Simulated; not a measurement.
Output of an unnamed-code run (abridged):

```
WARN dft: RAYON_NUM_THREADS=1 ignored (pool sized by the plan → 1); use --threads N
scf.n_bands auto-derived: 45 (N_el = 72.0; filled up to band 36; 44 by the electrons, moments and atoms)
Pseudopotentials: kind: paw
Pseudopotential: Cs, paw, valence charge 9
Pseudopotential: Zn, paw, valence charge 12
Pseudopotential: P, paw, valence charge 5
Crystal: 8 atoms, lattice volume = 174.073 Å³
Basis set: ecut = 420 eV, 3387 PW (Γ)
Bands: 45, of which v1, the nominal top of the filled ones, is band 36 counted from 1 (35 counted from 0)
Symmetry: 16 space group operations
Space group: P4/mmm (ITA 123), of the structure as read, at distance tolerance 5.6e-5 Å
k-points: 20 of 108
PAW frozen core: Cs, regenerated for the run's functional, and the local potential with it
PAW frozen core: Zn, regenerated for the run's functional, and the local potential with it
PAW frozen core: P, regenerated for the run's functional, and the local potential with it
Initial density: superposition of atomic densities (neutral atoms: chi_scale 0, normalization atom), corrected by the library's trained network
Initial wavefunctions: pseudopotential atomic-orbital guess
Eigensolver: davidson
Functional: x = slater, c = lda
SCF iter   1: F=—  HF=-20670.171129 eV  |F-HF|=—  |Δ(HF+E_count)|=         —  Δρ=5.89e-3  dr2=5.99e-2  ethr=1.77e-3  ⟨swp⟩=10.6  Hψ=5019  notcnv=0
all-band conjugate gradients solve this SCF's bands
preconditioner: auto → Resta (q_TF=auto, 2.355 Å⁻¹)
SCF iter   2: F=—  HF=-20670.156919 eV  |F-HF|=—  |Δ(HF+E_count)|=   1.42e-2  Δρ=2.84e-3  dr2=1.66e-2  ethr=8.32e-5  ⟨swp⟩=2.4  Hψ=1741  notcnv=0
SCF iter   3: F=—  HF=-20670.154563 eV  |F-HF|=—  |Δ(HF+E_count)|=   2.36e-3  Δρ=1.91e-3  dr2=4.77e-3  ethr=2.30e-5  ⟨swp⟩=2.0  Hψ=1484  notcnv=0
SCF iter   4: F=—  HF=-20670.152618 eV  |F-HF|=—  |Δ(HF+E_count)|=   1.94e-3  Δρ=3.84e-4  dr2=5.22e-4  ethr=6.62e-6  ⟨swp⟩=2.0  Hψ=1450  notcnv=0
SCF iter   5: F=—  HF=-20670.152589 eV  |F-HF|=—  |Δ(HF+E_count)|=   2.93e-5  Δρ=1.85e-4  dr2=1.74e-4  ethr=7.26e-7  ⟨swp⟩=2.8  Hψ=1659  notcnv=0
SCF iter   6: F=—  HF=-20670.152554 eV  |F-HF|=—  |Δ(HF+E_count)|=   3.45e-5  Δρ=5.36e-5  dr2=9.09e-6  ethr=2.41e-7  ⟨swp⟩=2.8  Hψ=1551  notcnv=0
SCF iter   7: F=—  HF=-20670.152556 eV  |F-HF|=—  |Δ(HF+E_count)|=   1.98e-6  Δρ=1.80e-5  dr2=7.76e-7  ethr=1.26e-8  ⟨swp⟩=2.1  Hψ=1222  notcnv=0
SCF iter   8: F=-20670.152556 eV  HF=-20670.152556 eV  |F-HF|=3.41e-8  |Δ(HF+E_count)|=   3.01e-8  Δρ=3.89e-6  dr2=6.21e-8  ethr=1.39e-10  ⟨swp⟩=6.7  Hψ=4627  notcnv=0
SCF 1 converged in 8 iterations: F = -20670.152556 eV  dr2 = 6.21e-8
SCF converged after 8 iterations
Free energy (F): -20670.152556 eV
Harris-Foulkes:  -20670.152556 eV  (|F-HF|=3.41e-8)
Internal energy: -20670.122688 eV  (E = F + TS)
E sigma→0 (E₀):  -20670.137622 eV
Entropy (-TS):   -0.029868 eV (-3.734 meV/atom)
Fermi energy:    7.470754 eV
--- Per-component energies (eV) ---
  E_band       = 20.800567
  E_kinetic    = 878.276455
  E_local      = -10496.444700  (includes V_loc(G=0)·N_el)
  E_nonlocal   = 2600.279951
  E_hartree    = 4597.815562
  E_xc         = -898.851892
  E_vxc        = -523.849768  (∫ρ·V_xc dr)
  E_paw        = -13543.669127  (= ΣΔE_a)
  E_vpaw       = -1633.097507  (= ΣTr[D̂ρ^β])
  E_aug_tail   = -0.001479  (compensation charges beyond the density's cutoff)
  E_ewald      = -3814.378633
  E_core_change = 6.851176  (= ΣΔE_core)
  E_smearing   = -0.029868  (= −TS)
  E_closure    = -0.000000  (closes the sum)
  Σ components = -20670.152556   (vs F -20670.152556, Δ=0.00e0)
--- Forces (eV/Å), atoms counted from 1 ---
  atom   1  Cs    -0.00000000     0.00000000     0.00000000
  atom   2  Zn     0.00000000     0.00000000     0.09742336
  atom   3  Zn     0.00000000     0.00000000    -0.09742336
  atom   4  Zn     0.00000000     0.00000000     0.09742336
  atom   5  Zn     0.00000000     0.00000000    -0.09742336
  atom   6  P      0.00000000     0.00000000     0.24534495
  atom   7  P      0.00000000     0.00000000    -0.24534495
  atom   8  P      0.00000000     0.00000000     0.00000000
  max |Σ_I F_I| component: 3.45e-31 eV/Å
--- Stress (GPa, compression-positive) ---
       -4.264409       0.000000       0.000000
        0.000000      -4.264409       0.000000
        0.000000       0.000000      -4.466946
  P = ⅓ Tr σ = -4.3319 GPa (-43.319 kbar)
  The stress holds the Pulay correction. Without it, at fixed plane waves, as pw.x and ABINIT print it: P = -4.3763 GPa
--- Band table (eV; the first three rows and the last of 20) ---
  k-point 0: bands = ["-14.8666", "-4.7528", "-3.9557", "-3.0845", "-1.5946", "-1.2239", "-1.2239", "-0.6775", "-0.3960", "-0.3683", "-0.3632", "-0.3632", "-0.2757", "-0.1789", "-0.1789", "0.0433", "0.0757", "0.0757", "0.0890", "0.1044", "0.1813", [...]
  k-point 1: bands = ["-14.8666", "-4.7783", "-3.8575", "-3.1818", "-1.5824", "-1.2236", "-1.2236", "-0.6787", "-0.3960", "-0.3686", "-0.3686", "-0.3683", "-0.2597", "-0.1731", "-0.1731", "-0.0827", "0.0755", "0.0755", "0.0891", "0.1813", "0.1813", [...]
  k-point 2: bands = ["-14.8460", "-4.5840", "-3.8089", "-3.0969", "-1.5794", "-1.4790", "-1.1959", "-0.5941", "-0.3904", "-0.3593", "-0.3345", "-0.2991", "-0.2374", "-0.1878", "-0.1526", "-0.0632", "0.0420", "0.0644", "0.0731", "0.1611", "0.1924", [...]
  k-point 19: bands = ["-14.7037", "-3.2421", "-2.7768", "-2.7546", "-2.0506", "-2.0506", "-1.4523", "-0.5161", "-0.5161", "-0.3741", "-0.3741", "-0.2166", "-0.0841", "-0.0841", "-0.0154", "-0.0154", "0.0122", "0.0122", "0.1730", "0.1817", "0.2228", [...]
```

The structure:

```xyz
8
Lattice="4.0746 0.0000 0.0000 0.0000 4.0746 0.0000 0.0000 0.0000 10.4846" Properties=species:S:1:pos:R:3 pbc="T T T"
Cs     0.0000     0.0000     5.2423
Zn     2.0373     0.0000     8.8956
Zn     2.0373     0.0000     1.5890
Zn     0.0000     2.0373     8.8956
Zn     0.0000     2.0373     1.5890
P      2.0373     2.0373     7.6192
P      2.0373     2.0373     2.8654
P      0.0000     0.0000     0.0000
```

Q: Write an input that gives this output.

A: Other spellings and defaults could give the same log, and not every line can be read from it. The input that was run (DFT, LDA (PW92), plane waves, default PAW files made with PBE):

Input for a build of the unnamed code from before 0.2:
```yaml
crystal:
  lattice:
    - [4.07464200, 0.00000000, 0.00000000]
    - [0.00000000, 4.07464200, 0.00000000]
    - [0.00000000, 0.00000000, 10.48461200]
  atoms:
    - { symbol: Cs, position: [0.00000000, 0.00000000, 0.50000000] }
    - { symbol: Zn, position: [0.50000000, 0.00000000, 0.84844000] }
    - { symbol: Zn, position: [0.50000000, 0.00000000, 0.15156000] }
    - { symbol: Zn, position: [0.00000000, 0.50000000, 0.84844000] }
    - { symbol: Zn, position: [0.00000000, 0.50000000, 0.15156000] }
    - { symbol: P, position: [0.50000000, 0.50000000, 0.72670000] }
    - { symbol: P, position: [0.50000000, 0.50000000, 0.27330000] }
    - { symbol: P, position: [0.00000000, 0.00000000, 0.00000000] }
basis:
  ecutwfc: 420.0
kpoints:
  mp_grid:
    grid: [6, 6, 3]
hamiltonian:
  xc: lda
  pseudopotentials:
    kind: paw
scf:
  occupations:
    method: fermi_dirac
    width: 0.136
output:
  forces: true
  eigenvalues: true
  stress: true
```

The starting cell comes from a database of computed structures (which also holds hypothetical and non-ambient phases and stackings), without a prior relaxation at this level. Its lattice was rescaled by up to half a per cent. With a pressure of about -4 GPa the cell is away from its equilibrium volume at this level. The unnamed code's pressure includes its estimate of the finite-basis (Pulay) stress. The run gives no clean gap (levels at the Fermi energy touch, overlap or are partly filled at this smearing), which alone does not show that the compound is a metal.

The unnamed code is a program for electronic structure.
